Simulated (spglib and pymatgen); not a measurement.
```
CELL_PARAMETERS angstrom
      2.88461     0.00000     0.00000
     -1.44231     2.49815     0.00000
      0.00000     0.00000    12.17253
ATOMIC_POSITIONS crystal
  Co 0.00000 0.00000 0.00000
  Co 0.00000 0.00000 0.50000
  Au 0.66667 0.33333 0.75000
  Au 0.33333 0.66667 0.25000
  O  0.33333 0.66667 0.42187
  O  0.66667 0.33333 0.57813
  O  0.66667 0.33333 0.92187
  O  0.33333 0.66667 0.07813
```

Q: Give it as an XYZ file.

A: 
```xyz
8
Lattice="2.8846 0.0000 0.0000 -1.4423 2.4981 0.0000 0.0000 0.0000 12.1725" Properties=species:S:1:pos:R:3 pbc="T T T"
Co     0.0000     0.0000     0.0000
Co     0.0000     0.0000     6.0863
Au     1.4423     0.8327     9.1294
Au     0.0000     1.6654     3.0431
O      0.0000     1.6654     5.1352
O      1.4423     0.8327     7.0373
O      1.4423     0.8327    11.2215
O      0.0000     1.6654     0.9510
```

Structure: Materials Project mp-997158, relaxed with DFT. Analysis: spglib and pymatgen, 0.01 Å.
